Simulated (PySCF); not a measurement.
Gas-phase reaction: 2 SnCl2 + 2 O = Sn2O2 + 4 Cl

Energies from PySCF, thermal terms from the rigid-rotor harmonic-oscillator model, ideal gas at 1 bar. † marks an energy on the PBE0/def2-TZVP geometry and frequencies. MP2 and CCSD(T) freeze the core. Open shells (unrestricted): O (multiplicity 3), Cl (multiplicity 2); the rest are closed-shell singlets. Spin-orbit splitting is ignored; it lowers the true energy and changes the entropy of O, Cl. Sn: scalar-relativistic def2 core potential, no spin-orbit coupling. Sn2O2: computed as isolated molecules; such fragments, hydroxides, amides, oligomers or adducts are transient or little studied in the gas. MP2 isn't extrapolated to the basis-set limit. CCSD(T) isn't extrapolated to the basis-set limit. Warning, large T1 diagnostic: Sn2O2 (CCSD(T)/def2-TZVPP†).

MP2/def2-SVP† gives ΔH°(298 K) = 110 kJ.

Q: What do LDA/def2-TZVP†, CCSD(T)/def2-TZVPP†, HF/def2-TZVP† give?

A: LDA/def2-TZVP†: 117 kJ; CCSD(T)/def2-TZVPP†: 145 kJ; HF/def2-TZVP†: 363 kJ. For scale, ΔH°(298 K) is 110 kJ at this level, 187 kJ at ωB97M-V/def2-TZVP†, and runs from -308 to 363 kJ over the 18 levels computed.
